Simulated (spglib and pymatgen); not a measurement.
Film: Nd2Ga5Cu3, P-4m2 (No. 115), a = b = 4.1854 Å, c = 10.2806 Å, α = β = γ = 90.00°.

Substrate: GaAs, F-43m (No. 216), a = b = c = 5.7502 Å, α = β = γ = 90.00°; face (111).

Question: How well do low-index faces of Nd2Ga5Cu3 match GaAs (111)? Give a small common cell within about 3 % in length and 1 % in angle.

Answer: One answer among several that fit: lattice matching after Zur and McGill, cells up to 250 Å², about 3 % in length and 1 % in angle, strain as put on the film; geometry alone, chemistry at the interface ignored.

```
film face  film meshes  substrate meshes  area (Å²)  side 1 (Å)  side 2 (Å)  angle (°)  strain 1 (%)  strain 2 (%)
---------  -----------  ----------------  ---------  ----------  ----------  ---------  ------------  ------------
(001)                5                 6       85.9        4.07       21.13       90.0          -2.9          +1.0
(100)                2                 6       85.9        4.07       21.13       90.0          -2.9          +2.8
(110)                2                 9      128.9       12.20       12.20       60.0          +3.0          +2.8
(101)                5                16      229.1        4.07       56.34       90.0          -2.9          +1.5
```

GaAs: The structure is the DFT-relaxed one (GGA, GGA+U or r2SCAN) of Materials Project entry mp-2534.

The structure is the DFT-relaxed one (GGA, GGA+U or r2SCAN) of Materials Project entry mp-1220403. By spglib and pymatgen, symprec 0.01 Å.
